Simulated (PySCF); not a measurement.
Gas-phase reaction: Sn(OH)2 + SnO2 ⇌ 2 SnO + H2O2

Method: PySCF energies (xtb for GFN2) plus ideal-gas RRHO corrections (1 bar). S°(298 K) at PBE0/def2-TZVP differs from the NASA 1993 table for H2O2 (-8 J/mol/K); whether the harmonic model or the table's entry is off was not settled. † marks an energy on the PBE0/def2-TZVP geometry and frequencies; other levels use their own. MP2 and CCSD(T) freeze the core. All species are closed-shell singlets. Sn: scalar-relativistic def2 core potential, no spin-orbit coupling. No R ln 2 is added for the mirror-image form of H2O2. Sn(OH)2, SnO2: computed as isolated molecules; such fragments, hydroxides, amides, oligomers or adducts are transient or little studied in the gas. MP2 isn't extrapolated to the basis-set limit; its ΔH°(298 K) is 205.8 kJ in def2-SVP and 263.5 kJ in def2-TZVPP. CCSD(T) isn't extrapolated to the basis-set limit; its ΔH°(298 K) is 190.4 kJ in def2-SVP and 256.7 kJ in def2-TZVPP. The harmonic model lacks anharmonicity and excited electronic states, which grow with temperature; levels with a mode under 35 cm⁻¹ are left out. Internal rotation in Sn(OH)2, H2O2 is treated as a harmonic vibration of one conformer, which makes the entropy rough. Warning, large T1 diagnostic: SnO, SnO2 (CCSD(T)/def2-SVP†). Warning, point group unlike the PBE0 one: H2O2 (GFN2-xTB).

```
level               ΔE electronic, kJ  ΔH°(298 K), kJ  ΔS°(298 K), J/K  ΔG°(1400 K), kJ
------------------  -----------------  --------------  ---------------  ---------------
CCSD(T)/def2-SVP†                 187             190              140               14
GFN2-xTB                          181             185              123               34
M06-2X/def2-TZVP†                 307             311              140              134
MP2/def2-SVP†                     202             206              140               29
PBE/def2-TZVP†                    257             261              140               84
PBE0/def2-QZVP†                   271             274              140               98
PBE0/def2-TZVP                    267             270              140               94
LDA/def2-TZVP†                    286             289              140              113
ωB97X-V/def2-TZVP†                273             277              140              100
```
ΔH° is lowest at GFN2-xTB and highest at M06-2X/def2-TZVP†. No reference value is set beside these.
